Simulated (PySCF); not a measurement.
Gas-phase reaction: AlH(CH3)2 ⇌ AlCH3 + CH4

Computed with PySCF and rigid-rotor harmonic-oscillator thermochemistry at 1 bar. † marks an energy on the PBE0/def2-TZVP geometry and frequencies; other levels use their own. 6-31G* has spherical d functions here. All species are closed-shell singlets. B3LYP is the form with VWN-RPA correlation. Methyl groups turn as free rotors in AlH(CH3)2. AlH(CH3)2, AlCH3: computed as isolated molecules; such fragments, hydroxides, amides, oligomers or adducts are transient or little studied in the gas. The harmonic model lacks anharmonicity and excited electronic states, which grow with temperature; levels with a mode under 35 cm⁻¹ are left out.

ΔH° and ΔS° at 298 K: B3LYP/6-31G* 85 kJ, 115 J/K; B3LYP/def2-TZVP† 92 kJ, 115 J/K; HF/def2-TZVP† 88 kJ, 115 J/K; M06-2X/def2-TZVP† 100 kJ, 115 J/K; PBE/def2-SVP 104 kJ, 115 J/K.

With the heat capacities included, give log10 K (1 bar) at 600, 1000, 1200, 1600, 2500 K from B3LYP/6-31G*, B3LYP/def2-TZVP†, HF/def2-TZVP†, M06-2X/def2-TZVP†, PBE/def2-SVP.


```
T (K)  B3LYP/6-31G*  B3LYP/def2-TZVP†  HF/def2-TZVP†  M06-2X/def2-TZVP†  PBE/def2-SVP
-----  ------------  ----------------  -------------  -----------------  ------------
600            -1.4              -2.0           -1.7               -2.7          -3.1
1000            1.4               1.0            1.2                0.6           0.4
1200            2.0               1.7            1.9                1.4           1.2
1600            2.8               2.6            2.7                2.3           2.2
2500            3.6               3.5            3.5                3.3           3.2
```
